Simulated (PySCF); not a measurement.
Stepwise substitution at one centre (Si F-Cl). All species are isolated molecules in the gas phase. Strings in code marks are SMILES.

Level of theory: PBE-D3(BJ)/def2-TZVP // PBE0-D3(BJ)/def2-TZVP in PySCF 2.14.0. Excitations are Tamm–Dancoff values on a coarser integration grid. The basis has no diffuse functions, so Rydberg states are missing or too high.

```tsv
species	S1 oscillator strength	HOMO (eV)	S1 excitation (TDA) (eV)	dipole moment (D)	HOMO–LUMO gap (eV)
0 of 4 F replaced by Cl (`F[Si](F)(F)F`)	0.000	-10.59	10.17	0.00	10.06
1 of 4 F replaced by Cl (`F[Si](F)(F)Cl`)	0.018	-8.91	8.45	0.60	8.24
2 of 4 F replaced by Cl (`F[Si](F)(Cl)Cl`)	0.021	-8.45	7.74	0.64	7.50
3 of 4 F replaced by Cl (`F[Si](Cl)(Cl)Cl`)	0.000	-8.18	7.07	0.51	6.89
4 of 4 F replaced by Cl (`Cl[Si](Cl)(Cl)Cl`)	0.000	-8.10	6.67	0.00	6.52
```
